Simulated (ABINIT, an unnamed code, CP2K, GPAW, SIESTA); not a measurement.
# CaSe (Fm-3m, 2 atoms in the cell) computed with different codes at matched settings

Band-structure calculation.

```yaml
crystal:
  lattice:
    - [0.00000, 3.04004, 3.04004]
    - [3.04004, 0.00000, 3.04004]
    - [3.04004, 3.04004, 0.00000]
  atoms:
    - { symbol: Ca, position: [0.00000, 0.00000, 0.00000] }
    - { symbol: Se, position: [0.50000, 0.50000, 0.50000] }
```

Shared settings, as the unnamed code writes them: kpoints.mp_grid.grid = 6 6 6; scf.occupations.method = fixed. Potentials and cutoffs stand in the table.

| code | model | gap along the path (eV) | smallest direct gap (eV) | cutoff |
|---|---|---|---|---|
| ABINIT | PBE, norm-conserving pseudopotentials (PseudoDojo nc-sr-05 PBE standard) | 2.21 | 2.92 | 43 Ha |
| unnamed code | PBE, default PAW files | 2.21 | 2.92 | default |
| CP2K | PBE, GPW, DZVP-MOLOPT-SR-GTH basis, GTH-PBE potentials (GTH_POTENTIALS) | 2.24 | 2.88 | grid 500 Ry |
| GPAW | PBE, GPAW PAW datasets PBE (gpaw-data 1.0.1) | 2.22 | 2.93 | 550 eV |
| SIESTA | GGA PBE, numerical atomic orbitals DZP, PseudoDojo PBE standard norm-conserving potentials (rewritten from UPF to PSML) | 2.66 | 2.66 | grid 400 Ry |

The spread over the programs that give each value: gap along the path within 0.45 eV; smallest direct gap within 0.27 eV.

CP2K and SIESTA use small atom-centred bases, whose incompleteness enters pressures, forces and empty levels differently from a plane-wave cutoff.

In the gap along the path, SIESTA stands apart from the plane-wave programs.

The starting cell comes from a database of computed structures (which also holds hypothetical and non-ambient phases and stackings), without a prior relaxation at this level. Its lattice was rescaled by a random factor within 2.5 % of one.

Left out of this page: Quantum ESPRESSO, Elk and FLEUR (not drawn, or without a comparable value).

Keys are those of the unnamed code.
